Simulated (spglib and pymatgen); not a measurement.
**Y₆Ni₂₀P₁₃ structure problem**

Space group P-6 (No. 174); a = 12.648 Å, b = 12.648 Å, c = 3.755 Å, α = 90.00°, β = 90.00°, γ = 120.00°

```json
[
 {"atom": "Y", "site": "3j", "symmetry": "m..", "x": "0.4703", "y": "0.1881", "z": "0.0000"},
 {"atom": "Y", "site": "3k", "symmetry": "m..", "x": "0.2816", "y": "0.4694", "z": "0.5000"},
 {"atom": "Ni", "site": "1c", "symmetry": "-6..", "x": "0.3333", "y": "0.6667", "z": "0.0000"},
 {"atom": "Ni", "site": "1f", "symmetry": "-6..", "x": "0.6667", "y": "0.3333", "z": "0.5000"},
 {"atom": "Ni", "site": "3j", "symmetry": "m..", "x": "0.1956", "y": "0.0905", "z": "0.0000"},
 {"atom": "Ni", "site": "3k", "symmetry": "m..", "x": "0.0794", "y": "0.1519", "z": "0.5000"},
 {"atom": "Ni", "site": "3j", "symmetry": "m..", "x": "0.5837", "y": "0.0215", "z": "0.0000"},
 {"atom": "Ni", "site": "3k", "symmetry": "m..", "x": "0.0220", "y": "0.4352", "z": "0.5000"},
 {"atom": "Ni", "site": "3j", "symmetry": "m..", "x": "0.0780", "y": "0.3202", "z": "0.0000"},
 {"atom": "Ni", "site": "3k", "symmetry": "m..", "x": "0.3170", "y": "0.2461", "z": "0.5000"},
 {"atom": "P", "site": "3j", "symmetry": "m..", "x": "0.2343", "y": "0.2819", "z": "0.0000"},
 {"atom": "P", "site": "3k", "symmetry": "m..", "x": "0.2785", "y": "0.0459", "z": "0.5000"},
 {"atom": "P", "site": "3j", "symmetry": "m..", "x": "0.1375", "y": "0.5232", "z": "0.0000"},
 {"atom": "P", "site": "3k", "symmetry": "m..", "x": "0.6135", "y": "0.1370", "z": "0.5000"},
 {"atom": "P", "site": "1a", "symmetry": "-6..", "x": "0.0000", "y": "0.0000", "z": "0.0000"}
]
```

Question: Which lines does a powder of this crystal give with Cu Kα radiation (λ = 1.54184 Å)?

Answer: Simulated powder pattern, Cu Kα, λ = 1.54184 Å (kinematic, ideal powder, no thermal factors, no anomalous dispersion; the 30 strongest lines at most, above 1 %, up to 2θ = 90°):

```tsv
2θ (°)	d (Å)	I/Imax (%)	hkl
8.07	10.953	3.5	(1 0 -1 0)
29.40	3.038	8.1	(3 1 -4 0)+(1 3 -4 0)
32.18	2.781	5.2	(2 1 -3 1)+(1 2 -3 1)
34.26	2.618	2.4	(3 0 -3 1)
35.73	2.513	6.0	(3 2 -5 0)+(2 3 -5 0)
37.17	2.419	13	(2 2 -4 1)
37.63	2.390	9.1	(1 4 -5 0)+(4 1 -5 0)
38.10	2.362	100	(3 1 -4 1)+(1 3 -4 1)
40.79	2.212	10	(4 0 -4 1)
43.33	2.088	8.9	(2 3 -5 1)+(3 2 -5 1)
43.73	2.070	9.4	(2 4 -6 0)+(4 2 -6 0)
44.96	2.016	3.2	(1 4 -5 1)+(4 1 -5 1)
46.14	1.967	11	(1 5 -6 0)+(5 1 -6 0)
48.49	1.877	24	(0002)
50.34	1.813	9.2	(2 4 -6 1)+(4 2 -6 1)
52.15	1.754	22	(2 5 -7 0)+(5 2 -7 0)
52.52	1.743	4.2	(5 1 -6 1)+(1 5 -6 1)
57.73	1.597	2.5	(3 1 -4 2)+(1 3 -4 2)
58.04	1.589	9.1	(5 2 -7 1)+(2 5 -7 1)
62.96	1.476	3.8	(1 4 -5 2)+(4 1 -5 2)
66.39	1.408	4.6	(6 2 -8 1)+(2 6 -8 1)
67.34	1.391	4.9	(2 4 -6 2)+(4 2 -6 2)
69.17	1.358	6.0	(1 5 -6 2)+(5 1 -6 2)
69.45	1.353	3.0	(1 7 -8 1)+(7 1 -8 1)
71.86	1.314	5.1	(4 5 -9 1)+(5 4 -9 1)
73.64	1.286	2.8	(8 0 -8 1)
73.96	1.282	15	(2 5 -7 2)+(5 2 -7 2)
80.06	1.199	3.0	(5 5 -10 1)
83.50	1.158	4.3	(9 0 -9 1)
83.55	1.157	9.2	(3 1 -4 3)+(1 3 -4 3)
```

The structure is the DFT-relaxed one (GGA, GGA+U or r2SCAN) of Materials Project entry mp-541124. Worked out with spglib and pymatgen to 0.01 Å.
